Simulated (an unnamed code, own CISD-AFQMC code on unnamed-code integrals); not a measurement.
CH2S, SMILES `C=S` (charge 0, multiplicity 1).

Cartesian coordinates (Å):
```xyz
4

C     -0.1108    -0.0023     0.0029
S      1.4937     0.0308    -0.0357
H     -0.7104     0.9063     0.0203
H     -0.6726    -0.9348     0.0125
```
Charge 0, multiplicity 1.

Frozen-core correlation energies in cc-pVDZ at a geometry from B3LYP-D3(BJ)/def2-TZVP, on an HF energy of -436.52918 Ha (<S^2> = 0.00, restricted and unstable towards unrestricted orbitals). Wave-function levels are from the unnamed code, the walk from an own CISD-AFQMC code on the unnamed code integrals (time step 0.005/Ha, trial state from CCSD amplitudes, largest double 0.15).

```
level    correlation energy (mHa)
-------  ------------------------
MP2                        -266.0
CCSD                       -292.2
CCSD(T)                    -303.1
CCSDTQ                     -304.5
```

What correlation energy does phaseless AFQMC give, and where does it lie among these levels?

-304.0 ± 0.4 mHa (one standard error). AFQMC minus each level: MP2 -38.0 mHa, CCSD -11.8 mHa, CCSD(T) -0.9 mHa, CCSDTQ +0.5 mHa.
